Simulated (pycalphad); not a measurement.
# Phase fractions of Fe-11.91Ti (wt.%)

CALPHAD calculation (pycalphad, COST 507 light-alloy database (1999)), 1 atm. These are 1990s assessments: newer ones move some temperatures and phases. Amounts are mole fractions of atoms. Diffusion is slow at the low end, where real alloys seldom reach equilibrium.

```
T (K)  liquid    bcc  LAVES_C14
-----  ------  -----  ---------
1630    1.000      -          -
1550        -  0.765      0.235
1470        -  0.705      0.295
1390        -  0.662      0.338
1310        -  0.631      0.369
1230        -  0.608      0.392
1150        -  0.593      0.407
1070        -  0.584      0.416
990         -  0.578      0.422
910         -  0.579      0.421
830         -  0.584      0.416
750         -  0.588      0.412
670         -  0.591      0.409
590         -  0.592      0.408
510         -  0.592      0.408
```

Database names, with the compositions (at.%) that they take in these runs: LAVES_C14: Fe 67-73 Ti 27-33.
